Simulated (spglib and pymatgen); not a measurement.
Space group P-62m (No. 189); a = b = 8.7144 Å, c = 4.0421 Å, α = β = 90.00°, γ = 120.00°

```tsv
atom	site	symmetry	x	y	z
Tb	2d	-6..	0.3333	0.6667	0.5000
Tb	1a	-62m	0.0000	0.0000	0.0000
Ga	3g	m2m	0.2715	0.2715	0.5000
Ga	3f	m2m	0.0000	0.4774	0.0000
Ni	6j	m..	0.2020	0.3733	0.0000
Ni	3g	m2m	0.7098	0.7098	0.5000
```

### Question
How many optical modes are there at Γ, of which symmetry, and which show in IR and Raman spectra?

### Answer
Point group -6m2, 18 atoms in the primitive cell, 54 modes. Γ = 5A1' + 5A2' + 13E' + 2A1'' + 6A2'' + 5E''. Acoustic: E' + A2''. IR active: 12E' + 5A2''. Raman active: 5A1' + 12E' + 5E''. Silent: 5A2' + 2A1''. (Labels as in phonopy's character tables, standard setting.)

Structure: Materials Project mp-1217547, relaxed with DFT. Worked out with spglib and pymatgen to 0.01 Å.
